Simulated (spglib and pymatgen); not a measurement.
Here is the system:

```cif
data_Rh4Si4
_chemical_formula_sum 'Si4 Rh4'
_space_group_name_H-M_alt 'P 1'
_space_group_IT_number 1
_cell_length_a 4.56516
_cell_length_b 4.56751
_cell_length_c 5.59519
_cell_angle_alpha 90.000
_cell_angle_beta 114.788
_cell_angle_gamma 90.000
loop_
_space_group_symop_operation_xyz
  'x, y, z'
loop_
_atom_site_label
_atom_site_type_symbol
_atom_site_fract_x
_atom_site_fract_y
_atom_site_fract_z
_atom_site_occupancy
Si1 Si 0.78469 0.64571 0.05455 1
Si2 Si 0.21531 0.35429 0.94545 1
Si3 Si 0.21531 0.14571 0.44545 1
Si4 Si 0.78469 0.85429 0.55455 1
Rh1 Rh 0.29985 0.64279 0.62039 1
Rh2 Rh 0.70015 0.35721 0.37961 1
Rh3 Rh 0.70015 0.14279 0.87961 1
Rh4 Rh 0.29985 0.85721 0.12039 1
```

Task: Find the space group, the conventional cell and the occupied Wyckoff positions.

Result: Monoclinic, point group 2/m, Pearson symbol mP8; the primitive cell holds 8 atoms. Sites, in one of the equivalent choices of origin:

Space group P2₁/c (No. 14); a = 4.565 Å, b = 4.568 Å, c = 5.595 Å, α = γ = 90.00°, β = 114.79°

```
atom  site  symmetry       x       y       z
----  ----  --------  ------  ------  ------
Si      4e         1  0.2153  0.1457  0.4455
Rh      4e         1  0.2999  0.8572  0.1204
```

The structure is the DFT-relaxed one (GGA, GGA+U or r2SCAN) of Materials Project entry mp-2287. (spglib and pymatgen; tolerance 0.01 Å.)
